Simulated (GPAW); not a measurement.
# How the smearing moves the magnetism of 1 ML Fe on Rh(111), hcp site, 2 substrate layers

Two starts of 1 ML Fe on Rh(111), hcp site, 2 substrate layers are run at each rung of the smearing. Which rung is enough?

Method: revPBE; plane waves with GPAW's PAW setups, scalar-relativistic, in GPAW 26.7.0.

This is a report of a sequence of runs, with most program output left out.

## (1) The structure

The cell holds 3 atoms: 2 Rh and 1 Fe. Cell: a = 2.684 Å, b = 2.684 Å, c = 18.282 Å, α = 90.0°, β = 90.0°, γ = 120.0°. pseudomorphic film on the substrate's lattice, hard-sphere layer spacings, unrelaxed, 14 A of vacuum. Vacuum lies along c.

As a file:

```
Rh Fe
1.0
     2.68397    0.00000    0.00000
    -1.34198    2.32438    0.00000
     0.00000    0.00000   18.28168
Rh Fe
2 1
Direct
  0.00000 0.00000 0.38290
  0.66667 0.33333 0.50277
  0.00000 0.00000 0.61710
```

## (2) Rung 1 (width 0.4 eV), start ferro +

A wide smearing converges easily but acts like a high temperature on the moments; each rung narrows it.

Input file order1.py:

```python
import json
import numpy as np
from ase import Atoms
from ase.parallel import paropen, parprint
from gpaw import GPAW

atoms = Atoms(['Rh', 'Rh', 'Fe'],
    cell=[[2.683965, 0.0, 0.0],
         [-1.341983, 2.324382, 0.0],
         [0.0, 0.0, 18.281685]],
    scaled_positions=[[0.0, 0.0, 0.382897],
         [0.666667, 0.333333, 0.502768],
         [0.0, 0.0, 0.617103]],
    pbc=True,
    magmoms=[0.0, 0.0, 2.8])
atoms.calc = GPAW(mode={'name': 'pw', 'ecut': 550},
    xc='revPBE',
    kpts={'size': (12, 12, 1), 'gamma': True},
    occupations={'name': 'marzari-vanderbilt', 'width': 0.4},
    convergence={'density': 0.0001, 'energy': 1e-05},
    maxiter=200,
    mixer={'name': 'pulay', 'beta': 0.02, 'nmaxold': 5, 'weight': 100},
    symmetry={'tolerance': 1e-4},
    txt='order1.txt')
e = atoms.get_potential_energy(force_consistent=True)
res = {'free_energy': e, 'energy_sigma0': atoms.get_potential_energy(), 'fermi_energy': atoms.calc.get_fermi_level()}
res['moments'] = atoms.get_magnetic_moments().tolist()
res['total'] = atoms.get_magnetic_moment()
parprint('site moments (muB):', np.round(res['moments'], 3))
parprint(f"total moment: {res['total']:.3f} muB")
parprint(f'free energy: {e:.6f} eV')
atoms.calc.write('order1.gpw')
with paropen('results.json', 'w') as f:
    json.dump(res, f)
```

Run with:

```sh
OMP_NUM_THREADS=1 mpirun -n 4 gpaw python order1.py > order1.log
```

It took 73 s on 4 MPI ranks of Arm Neoverse V1, shared host; peak memory 0.84 GiB.

Spin moment in the augmentation sphere by atom:

```tsv
atom	spin moment in the augmentation sphere (μB)
Rh1	-0.12
Rh2	0.18
Fe3	2.88
```

This step gave:

```
magnetization : 3.023 μB
final state   : ferromagnetic
```

After 46 cycles the largest moment stands at 2.88 μB.

## (3) Rung 1 (width 0.4 eV), start antiferro q=(0,1/2,0) +-

The second start gives the energy difference between the two end states, the quantity that is followed up the ladder. Its q is in fractions of the reciprocal vectors of the first run's cell.

Input file order2.py:

```python
import json
import numpy as np
from ase import Atoms
from ase.parallel import paropen, parprint
from gpaw import GPAW

atoms = Atoms(['Rh', 'Rh', 'Rh', 'Rh', 'Fe', 'Fe'],
    cell=[[2.683965, 0.0, 0.0],
         [-2.683966, 4.648764, 0.0],
         [0.0, 0.0, 18.281685]],
    scaled_positions=[[0.0, 0.0, 0.382897],
         [0.0, 0.5, 0.382897],
         [0.666667, 0.1666665, 0.502768],
         [0.666667, 0.6666665, 0.502768],
         [0.0, 0.0, 0.617103],
         [0.0, 0.5, 0.617103]],
    pbc=True,
    magmoms=[0.0, 0.0, 0.0, 0.0, 2.8, -2.8])
atoms.calc = GPAW(mode={'name': 'pw', 'ecut': 550},
    xc='revPBE',
    kpts={'size': (12, 6, 1), 'gamma': True},
    occupations={'name': 'marzari-vanderbilt', 'width': 0.4},
    convergence={'density': 0.0001, 'energy': 1e-05},
    maxiter=200,
    mixer={'name': 'pulay', 'beta': 0.02, 'nmaxold': 5, 'weight': 100},
    symmetry={'tolerance': 1e-4},
    txt='order2.txt')
e = atoms.get_potential_energy(force_consistent=True)
res = {'free_energy': e, 'energy_sigma0': atoms.get_potential_energy(), 'fermi_energy': atoms.calc.get_fermi_level()}
res['moments'] = atoms.get_magnetic_moments().tolist()
res['total'] = atoms.get_magnetic_moment()
parprint('site moments (muB):', np.round(res['moments'], 3))
parprint(f"total moment: {res['total']:.3f} muB")
parprint(f'free energy: {e:.6f} eV')
atoms.calc.write('order2.gpw')
with paropen('results.json', 'w') as f:
    json.dump(res, f)
```

Run with:

```sh
OMP_NUM_THREADS=1 mpirun -n 4 gpaw python order2.py > order2.log
```

It took 8.5 min on 4 MPI ranks; peak memory 1.5 GiB.

Spin moment in the augmentation sphere by atom:

```tsv
atom	spin moment in the augmentation sphere (μB)
Rh1	0.01
Rh2	-0.01
Rh3	0.01
Rh4	-0.01
Fe5	2.74
Fe6	-2.74
```

Read from the output:

```
magnetization : 0 μB
final state   : antiferromagnetic
```

This start lies +22.2 meV a seeded atom from the first; its largest moment is 2.74 μB.

## (4) Rung 2 (width 0.2 eV), start ferro +

order1.py is the script of step 2 with these lines changed:

```diff
@@ -18,3 +18,3 @@
     kpts={'size': (12, 12, 1), 'gamma': True},
-    occupations={'name': 'marzari-vanderbilt', 'width': 0.4},
+    occupations={'name': 'marzari-vanderbilt', 'width': 0.2},
     convergence={'density': 0.0001, 'energy': 1e-05},
```

Run with:

```sh
OMP_NUM_THREADS=1 mpirun -n 4 gpaw python order1.py > order1.log
```

Run time: 1.8 min. Hardware: 4 MPI ranks; peak memory 0.83 GiB.

This step gave:

```yaml
magnetization: 2.794 μB
final_state: ferromagnetic
largest_moment: 2.832 μB
```

The largest moment moves by -0.05 μB from rung 1, at 1.5 times its CPU time.

## (5) Rung 2 (width 0.2 eV), start antiferro q=(0,1/2,0) +-

order2.py is the script of step 3 with these lines changed:

```diff
@@ -21,3 +21,3 @@
     kpts={'size': (12, 6, 1), 'gamma': True},
-    occupations={'name': 'marzari-vanderbilt', 'width': 0.4},
+    occupations={'name': 'marzari-vanderbilt', 'width': 0.2},
     convergence={'density': 0.0001, 'energy': 1e-05},
```

Run with:

```sh
OMP_NUM_THREADS=1 mpirun -n 4 gpaw python order2.py > order2.log
```

Elapsed: 9.4 min, on 4 MPI ranks; peak memory 1.5 GiB; 38 min of CPU time.

Numbers from this step:

* magnetization: 0 μB
* final state: antiferromagnetic
* largest moment: 2.744 μB

This start lies +45.8 meV a seeded atom from the first, a change of +23.6 meV since rung 1; its largest moment is 2.74 μB.

## (6) Rung 3 (width 0.1 eV), start ferro +

order1.py is the script of step 4 with these lines changed:

```diff
@@ -18,3 +18,3 @@
     kpts={'size': (12, 12, 1), 'gamma': True},
-    occupations={'name': 'marzari-vanderbilt', 'width': 0.2},
+    occupations={'name': 'marzari-vanderbilt', 'width': 0.1},
     convergence={'density': 0.0001, 'energy': 1e-05},
```

Run with:

```sh
OMP_NUM_THREADS=1 mpirun -n 4 gpaw python order1.py > order1.log
```

Wall time 97 s (4 MPI ranks); peak memory 0.84 GiB; 6.4 min of CPU time.

This step gave:

- magnetization: 2.715 μB
- final state: ferromagnetic
- largest moment: 2.816 μB

The largest moment moves by -0.02 μB from rung 2, at 0.91 times its CPU time.

## (7) Rung 3 (width 0.1 eV), start antiferro q=(0,1/2,0) +-

order2.py is the script of step 5 with these lines changed:

```diff
@@ -21,3 +21,3 @@
     kpts={'size': (12, 6, 1), 'gamma': True},
-    occupations={'name': 'marzari-vanderbilt', 'width': 0.2},
+    occupations={'name': 'marzari-vanderbilt', 'width': 0.1},
     convergence={'density': 0.0001, 'energy': 1e-05},
```

Run with:

```sh
OMP_NUM_THREADS=1 mpirun -n 4 gpaw python order2.py > order2.log
```

It took 10 min on 4 MPI ranks; peak memory 1.5 GiB.

Numbers from this step:

```
magnetization  : 0 μB
final state    : antiferromagnetic
largest moment : 2.753 μB
```

This start lies +51.5 meV a seeded atom from the first, a change of +5.7 meV since rung 2; its largest moment is 2.75 μB.

## (8) Rung 4 (width 0.05 eV), start ferro +

order1.py is the script of step 6 with these lines changed:

```diff
@@ -18,3 +18,3 @@
     kpts={'size': (12, 12, 1), 'gamma': True},
-    occupations={'name': 'marzari-vanderbilt', 'width': 0.1},
+    occupations={'name': 'marzari-vanderbilt', 'width': 0.05},
     convergence={'density': 0.0001, 'energy': 1e-05},
```

Run with:

```sh
OMP_NUM_THREADS=1 mpirun -n 4 gpaw python order1.py > order1.log
```

It took 1.7 min on 4 MPI ranks; peak memory 0.84 GiB; 6.9 min of CPU time.

Numbers from this step:

```yaml
magnetization: 2.784 μB
final_state: ferromagnetic
largest_moment: 2.823 μB
```

The largest moment moves by +0.01 μB from rung 3, at 1.1 times its CPU time.

## (9) Rung 4 (width 0.05 eV), start antiferro q=(0,1/2,0) +-

order2.py is the script of step 7 with these lines changed:

```diff
@@ -21,3 +21,3 @@
     kpts={'size': (12, 6, 1), 'gamma': True},
-    occupations={'name': 'marzari-vanderbilt', 'width': 0.1},
+    occupations={'name': 'marzari-vanderbilt', 'width': 0.05},
     convergence={'density': 0.0001, 'energy': 1e-05},
```

Run with:

```sh
OMP_NUM_THREADS=1 mpirun -n 4 gpaw python order2.py > order2.log
```

It took 9.8 min on 4 MPI ranks; peak memory 1.5 GiB.

Read from the output:

```
magnetization  : 0 μB
final state    : antiferromagnetic
largest moment : 2.758 μB
```

This start lies +53.9 meV a seeded atom from the first, a change of +2.4 meV since rung 3; its largest moment is 2.76 μB.

## (10) Rung 5 (width 0.02 eV), start ferro +

order1.py is the script of step 8 with these lines changed:

```diff
@@ -18,3 +18,3 @@
     kpts={'size': (12, 12, 1), 'gamma': True},
-    occupations={'name': 'marzari-vanderbilt', 'width': 0.05},
+    occupations={'name': 'marzari-vanderbilt', 'width': 0.02},
     convergence={'density': 0.0001, 'energy': 1e-05},
```

Run with:

```sh
OMP_NUM_THREADS=1 mpirun -n 4 gpaw python order1.py > order1.log
```

The job ended after 93 s (4 MPI ranks; peak memory 0.84 GiB; 6.2 min of CPU time).

Read from the output:

| Property | Result |
| --- | --- |
| magnetization | 2.757 μB |
| final state | ferromagnetic |
| largest moment | 2.825 μB |

The largest moment is that of rung 4, at 0.90 times its CPU time.

## (11) Rung 5 (width 0.02 eV), start antiferro q=(0,1/2,0) +-

order2.py is the script of step 9 with these lines changed:

```diff
@@ -21,3 +21,3 @@
     kpts={'size': (12, 6, 1), 'gamma': True},
-    occupations={'name': 'marzari-vanderbilt', 'width': 0.05},
+    occupations={'name': 'marzari-vanderbilt', 'width': 0.02},
     convergence={'density': 0.0001, 'energy': 1e-05},
```

Run with:

```sh
OMP_NUM_THREADS=1 mpirun -n 4 gpaw python order2.py > order2.log
```

Elapsed: 11 min, on 4 MPI ranks; peak memory 1.5 GiB.

Numbers from this step:

```yaml
magnetization: 0 μB
final_state: antiferromagnetic
largest_moment: 2.759 μB
```

This start lies +55.7 meV a seeded atom from the first, a change of +1.8 meV since rung 4; its largest moment is 2.76 μB.

## (12) Side by side

Ladder, by row:

```tsv
rung	smearing (eV)	state from the first start	state from the second start	second less first (meV a seeded atom)	moment, first (μB)	moment, second (μB)	CPU time (s)
1	0.4	ferromagnetic	antiferromagnetic	22.25	2.881	2.744	2317
2	0.2	ferromagnetic	antiferromagnetic	45.83	2.832	2.744	2686
3	0.1	ferromagnetic	antiferromagnetic	51.5	2.816	2.753	2865
4	0.05	ferromagnetic	antiferromagnetic	53.93	2.823	2.758	2762
5	0.02	ferromagnetic	antiferromagnetic	55.7	2.825	2.759	2946
```

## (13) Summary of results

```json
{
  "range of the moment in the table, first start": "2.82 to 2.88 μB",
  "range of CPU time": "39 min to 49 min",
  "range of the energy difference": "22.2 to 55.7 meV a seeded atom",
  "first rung from which all stay within 2.8 meV of the last": "4"
}
```

From rung 4 on the result stays within 1.8 meV of the last rung, inside the margin of 2.8 meV set for it, at 94 % of the last rung's cost. The first start ends lower on every rung of the table; whether functional and cell give the true order is another question. The mesh stays the same, and a narrow smearing needs a finer one, so the last rung is no sure reference. The smearing is not Fermi–Dirac, so its width is no temperature.

[Logs and program files are shortened in this print: banners, set-up blocks, solver, clock and traceback lines can be left out without a mark of their own.]

[Logs are printed without paths, hosts, clocks, repeated set-up lines and the standing remarks that a program may print on its own settings, such as how far it seeks lower states.]

[Hosts, paths, dates, database ids (printed as entryN), source tags and the programs' standing remarks are cut or masked in the printed files.]

[Where a cell is said to come from a database of computed structures, the database is the Materials Project.]
